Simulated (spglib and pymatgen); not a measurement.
```cif
data_Li92Sr24
_chemical_formula_sum 'Li92 Sr24'
_space_group_name_H-M_alt 'Fm-3m'
_space_group_IT_number 225
_space_group_name_Hall '-F 4 2 3'
_cell_length_a 14.84571
_cell_length_b 14.84571
_cell_length_c 14.84571
_cell_angle_alpha 90.000
_cell_angle_beta 90.000
_cell_angle_gamma 90.000
loop_
_atom_site_label
_atom_site_type_symbol
_atom_site_symmetry_multiplicity
_atom_site_Wyckoff_symbol
_atom_site_fract_x
_atom_site_fract_y
_atom_site_fract_z
_atom_site_occupancy
Li1 Li 4 b 0.50000 0.50000 0.50000 1
Li2 Li 24 d 0.00000 0.25000 0.25000 1
Li3 Li 32 f 0.37831 0.37831 0.37831 1
Li4 Li 32 f 0.17776 0.17776 0.17776 1
Sr1 Sr 24 e 0.00000 0.00000 0.20602 1
```

Question: Which lines does a powder of this crystal give with Mo Kα radiation (λ = 0.71073 Å)?

Answer: Simulated powder pattern, Mo Kα, λ = 0.71073 Å (kinematic, ideal powder, no thermal factors, no anomalous dispersion; the 30 strongest lines at most, above 1 %, up to 2θ = 45°):

```
2θ (°)  d (Å)  I/Imax (%)                hkl
------  -----  ----------  -----------------
4.75    8.571          40              (111)
5.49    7.423          41              (200)
7.76    5.249          17              (220)
9.51    4.286         100              (222)
10.99   3.711          52              (400)
11.98   3.406          44              (331)
12.29   3.320          10              (420)
13.47   3.030          39              (422)
14.29   2.857          89        (511)+(333)
15.56   2.624          43              (440)
16.52   2.474          17              (600)
18.27   2.238          18              (622)
19.69   2.079          41        (551)+(711)
19.88   2.059          18              (640)
21.19   1.933          35        (731)+(553)
22.60   1.814          35              (733)
23.44   1.750          34        (822)+(660)
23.93   1.714          17        (555)+(751)
25.19   1.630         9.3        (753)+(911)
27.56   1.492          16        (771)+(933)
28.26   1.456          13     (862)+(10 2 0)
28.67   1.435          38        (951)+(773)
29.88   1.378          13           (10 4 0)
31.80   1.297          13     (955)+(11 3 1)
31.93   1.292          16     (882)+(10 4 4)
34.33   1.204          18  (12 2 2)+(10 6 4)
37.36   1.110          13  (11 7 3)+(13 3 1)
38.21   1.086          11     (995)+(13 3 3)
40.80   1.020          15  (12 8 2)+(14 4 0)
42.28   0.985          12  (13 7 3)+(11 9 5)
```

Coordinates from mp-2272 of the Materials Project (computed, not measured). Analysis: spglib and pymatgen, 0.01 Å.
